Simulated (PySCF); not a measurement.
These are PBE-D3(BJ)/def2-TZVP // r2SCAN-D4/def2-SVP (PySCF) values and carry that method's errors. All species are isolated molecules in the gas phase. One relaxed conformer stands for a flexible species; it need not be the lowest. Excitations are Tamm–Dancoff values on a coarser integration grid. The basis has no diffuse functions, so Rydberg states are missing or too high.

Reference species (SMILES): `Bc1cc2cc(C#N)ccc2s1` (neutral, multiplicity 1).

```
Quantity                                        Value
-------------------------------------------  --------
brightest of the four lowest singlets (TDA)   4.42 eV
T1 excitation (TDA)                           2.37 eV
HOMO                                         -6.27 eV
HOMO–LUMO gap                                 2.65 eV
```

Changed species: `Bc1c(C#N)sc2ccccc12`.

Task: What does the change do to the brightest of the four lowest singlets (TDA), T1 excitation (TDA), HOMO and HOMO–LUMO gap?

Result: the brightest of the four lowest singlets (TDA) falls by 0.96 eV, to 3.46 eV; the T1 excitation (TDA) drops by 0.03 eV, to 2.34 eV; the HOMO drops by 0.05 eV, to -6.32 eV; the HOMO–LUMO gap decreases by 0.04 eV, to 2.61 eV.
